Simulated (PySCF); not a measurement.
Gas-phase reaction: 3 BCl₃ + CCl → 3 BCl₂ + CCl₄

Method: PySCF energies plus ideal-gas RRHO corrections (1 bar). 'Table' is the NASA 1993 thermochemical table (part measured, part estimated). After a fit of one offset per element over all species, the range-separated, M06-2X, PBE0/def2-QZVP and CCSD(T)/def2-TZVPP enthalpies, where run, lie to one side of the table for CCl (-67 kJ/mol), BCl₂ (+48 kJ/mol): a fault of the table's entry, another state or a shared error of the levels is possible; this was not checked at source. † marks an energy on the PBE0/def2-TZVP geometry and frequencies; other levels use their own. CCSD(T) freezes the core. 6-31G* has spherical d functions here. Open shells (unrestricted): CCl (multiplicity 2, electronic degeneracy 4), BCl₂ (multiplicity 2); the rest are closed-shell singlets. Spin-orbit splitting is ignored; it lowers the true energy and changes the entropy of CCl. For this reaction the table lies outside the span of B3LYP, CCSD(T), M06-2X, MP2, PBE0, r2SCAN, ωB97M-V, ωB97X-V in their largest bases here; which side is off was not settled. CCSD(T) isn't extrapolated to the basis-set limit; its ΔH°(298 K) is 635.0 kJ in def2-SVP and 606.1 kJ in def2-TZVPP. The harmonic model lacks anharmonicity and excited electronic states, which grow with temperature; levels with a mode under 35 cm⁻¹ are left out. The table's entry may be an old estimate for CCl, BCl₂ (not checked at source).

log10 K (1 bar standard state):

| T (K) | table | CCSD(T)/def2-SVP† | HF/6-31G* | HF/def2-TZVP† |
|---|---|---|---|---|
| 500 | -37.1 | -64.9 | -59.7 | -58.6 |
| 800 | -22.5 | -40.1 | -36.8 | -36.1 |
| 1400 | -12.0 | -22.3 | -20.5 | -20.1 |
| 1600 | -10.3 | -19.4 | -17.8 | -17.4 |
| 2000 | -7.9 | -15.3 | -14.0 | -13.7 |
Ten kJ in ΔG° is worth 1.04 decades in K at 500 K and 0.26 at 2000 K.
